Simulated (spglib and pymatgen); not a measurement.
```cif
data_Nb4O18Sm4Sr2
_chemical_formula_sum 'Sr2 Sm4 Nb4 O18'
_space_group_name_H-M_alt 'P 1'
_space_group_IT_number 1
_cell_length_a 12.95738
_cell_length_b 12.95738
_cell_length_c 5.66322
_cell_angle_alpha 90.000
_cell_angle_beta 90.000
_cell_angle_gamma 24.986
loop_
_space_group_symop_operation_xyz
  'x, y, z'
loop_
_atom_site_label
_atom_site_type_symbol
_atom_site_fract_x
_atom_site_fract_y
_atom_site_fract_z
_atom_site_occupancy
Sr1 Sr 0.75220 0.24780 0.12470 1
Sr2 Sr 0.24780 0.75220 0.62470 1
Sm1 Sm 0.01080 0.57960 0.48620 1
Sm2 Sm 0.98920 0.42040 0.98620 1
Sm3 Sm 0.42040 0.98920 0.48620 1
Sm4 Sm 0.57960 0.01080 0.98620 1
Nb1 Nb 0.83760 0.33020 0.60970 1
Nb2 Nb 0.16240 0.66980 0.10970 1
Nb3 Nb 0.66980 0.16240 0.60970 1
Nb4 Nb 0.33020 0.83760 0.10970 1
O1 O 0.68900 0.31100 0.58340 1
O2 O 0.31100 0.68900 0.08340 1
O3 O 0.01510 0.29450 0.61270 1
O4 O 0.98490 0.70550 0.11270 1
O5 O 0.70550 0.98490 0.61270 1
O6 O 0.29450 0.01510 0.11270 1
O7 O 0.74530 0.73690 0.24450 1
O8 O 0.25470 0.26310 0.74450 1
O9 O 0.26310 0.25470 0.24450 1
O10 O 0.73690 0.74530 0.74450 1
O11 O 0.08590 0.04250 0.36330 1
O12 O 0.91410 0.95750 0.86330 1
O13 O 0.95750 0.91410 0.36330 1
O14 O 0.04250 0.08590 0.86330 1
O15 O 0.43480 0.38420 0.31470 1
O16 O 0.56520 0.61580 0.81470 1
O17 O 0.61580 0.56520 0.31470 1
O18 O 0.38420 0.43480 0.81470 1
```

Task: Find the space group, the conventional cell and the occupied Wyckoff positions.

Result: Orthorhombic, point group mm2, Pearson symbol oS56; the primitive cell holds 28 atoms. Sites, in one of the equivalent choices of origin:

Space group Cmc2₁ (No. 36); a = 25.3012 Å, b = 5.6058 Å, c = 5.6632 Å, α = β = γ = 90.00°

```json
[
 {"atom": "Sr", "site": "4a", "symmetry": "m..", "x": "0.0000", "y": "0.2478", "z": "0.1247"},
 {"atom": "Sm", "site": "8b", "symmetry": "1", "x": "0.2952", "y": "0.2844", "z": "0.4862"},
 {"atom": "Nb", "site": "8b", "symmetry": "1", "x": "0.4161", "y": "0.2537", "z": "0.1097"},
 {"atom": "O", "site": "4a", "symmetry": "m..", "x": "0.0000", "y": "0.6890", "z": "0.0834"},
 {"atom": "O", "site": "8b", "symmetry": "1", "x": "0.3452", "y": "0.3603", "z": "0.1127"},
 {"atom": "O", "site": "8b", "symmetry": "1", "x": "0.2411", "y": "0.4958", "z": "0.2445"},
 {"atom": "O", "site": "8b", "symmetry": "1", "x": "0.0642", "y": "0.0217", "z": "0.8633"},
 {"atom": "O", "site": "8b", "symmetry": "1", "x": "0.0905", "y": "0.4747", "z": "0.3147"}
]
```

Coordinates from mp-510544 of the Materials Project (computed, not measured). Worked out with spglib and pymatgen to 0.01 Å.
